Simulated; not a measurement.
Consider the formation energy of BeTe (wurtzite, P6₃mc) from the elements. Reaction: Te (P3₁21) + Be (hcp) → BeTe (wurtzite). Negative: the products are lower in energy. The value is per atom of the solid.

BeTe (wurtzite, P6₃mc), 4 atoms in the cell, strained: lattice held at the given values; this is a cell whose start was taken from, or built on, an entry of a structure database, and that this text hasn't matched to a measured one, k-point mesh 9×9×5 on the run's own vectors.
```
BeTe
1.0
    3.99664     0.00000     0.00000
   -1.99832     3.46119     0.00000
    0.00000     0.00000     6.58677
Be Te
2 2
Direct
  0.66667   0.33333   0.50070
  0.33333   0.66667   0.00070
  0.66667   0.33333   0.87430
  0.33333   0.66667   0.37430
```

Te (P3₁21), 3 atoms in the cell, k-point mesh 12×12×6 on the run's own vectors. Conventional cell: a = b = 4.316 Å, c = 5.967 Å, α = β = 90.00°, γ = 120.00°.

Be (hcp, P6₃/mmc), 2 atoms in the cell, k-point mesh 30×30×16 on the run's own vectors. Conventional cell: a = b = 2.2158 Å, c = 3.4965 Å, α = β = 90.00°, γ = 120.00°.

Computed with an electronic-structure code (plane waves, PAW), the program's default PAW set, cutoff 420 eV, 500 eV for r2SCAN. The structures are at rest with PBE+D3(BJ), within the held lattices; other levels are single points on them. HSE06 runs on coarser k-point meshes, mended by the PBE difference between the two meshes. Some cells are metallic or hold partly filled levels, where a hybrid on a coarse mesh is less sure. Neutral cells; Fermi-Dirac smearing of at most 0.10 eV in the solids, energies taken to zero width. The lattices are those relaxed with PBE+D3(BJ) or held as stated, so at other levels the solids can be strained, which adds to the spread. A dispersion term (D3(BJ), or D4 for r2SCAN) was computed beside these levels and is taken off wherever the name lacks it. The PAW files were made for PBE and serve at the other functionals too. Space groups of crystals are read within 0.01 Å. Static lattices, no vibrational contributions. The runs are scalar-relativistic, without spin-orbit coupling.

Problem. Predict the value from PBE+D3(BJ).

Solution. -0.29 eV/atom, for Te (P3₁21) + Be (hcp) → BeTe (wurtzite).

Problem. List the value at the remaining levels and say how far they part.

Solution. 
```
Method     value (eV/atom)  less PBE+D3(BJ)
---------  ---------------  ---------------
PBE                  -0.37            -0.08
r2SCAN+D4            -0.48            -0.19
HSE06                -0.52            -0.23
```

The levels shown span 0.23 eV/atom, from HSE06 (-0.52) to PBE+D3(BJ) (-0.29).

The program is a first-principles code.
